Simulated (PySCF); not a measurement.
Gas-phase reaction: GeF2 + 5 Ge2H6 = 2 GeH3F + 3 Ge3H8

Method: PySCF energies plus ideal-gas RRHO corrections (1 bar). † marks an energy on the PBE0/def2-TZVP geometry and frequencies; other levels use their own. MP2 and CCSD(T) freeze the core. 6-31G* has spherical d functions here. All species are closed-shell singlets. B3LYP is the form with VWN-RPA correlation. Ge: all electrons, no relativistic terms. MP2 isn't extrapolated to the basis-set limit. CCSD(T) isn't extrapolated to the basis-set limit.

```
level              ΔH°(298 K), kJ
-----------------  --------------
B3LYP/6-31G*           (withheld)
CCSD(T)/def2-SVP†             -51
HF/6-31G*                     -40
MP2/def2-SVP†                 -68
PBE/def2-SVP           (withheld)
PBE0/def2-QZVP†               -47
PBE0/def2-SVP†                -51
PBE0/def2-TZVP         (withheld)
LDA/def2-TZVP†         (withheld)
```

**Question.** What belongs in the gaps?

**Answer.** 
- B3LYP/6-31G*, ΔH°(298 K), kJ: -7
- PBE/def2-SVP, ΔH°(298 K), kJ: -29
- PBE0/def2-TZVP, ΔH°(298 K), kJ: -49
- LDA/def2-TZVP†, ΔH°(298 K), kJ: -55
